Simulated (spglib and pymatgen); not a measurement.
# NbRh in P4/mmm

Space group P4/mmm (No. 123); a = 2.857 Å, b = 2.857 Å, c = 3.880 Å, α = 90.00°, β = 90.00°, γ = 90.00°

```csv
atom,site,symmetry,x,y,z
Nb,1a,4/mmm,0.0000,0.0000,0.0000
Rh,1d,4/mmm,0.5000,0.5000,0.5000
```

All Nb atoms are moved by 0.15 Å along [100], the rest is kept.

Question: Give the symmetry of the changed crystal and its independent sites.

Answer: Orthorhombic, point group mm2 (order 4, from 16), Pearson symbol oP2. Sites in one of the equivalent settings:

Space group Pmm2 (No. 25); a = c = 2.857 Å, b = 3.880 Å, α = β = γ = 90.00°

| atom | site | symmetry | x | y | z |
|---|---|---|---|---|---|
| Nb | 1a | mm2 | 0.0000 | 0.0000 | 0.0525 |
| Rh | 1d | mm2 | 0.5000 | 0.5000 | 0.5000 |

Structure: Materials Project mp-1963, relaxed with DFT. By spglib and pymatgen, symprec 0.01 Å.
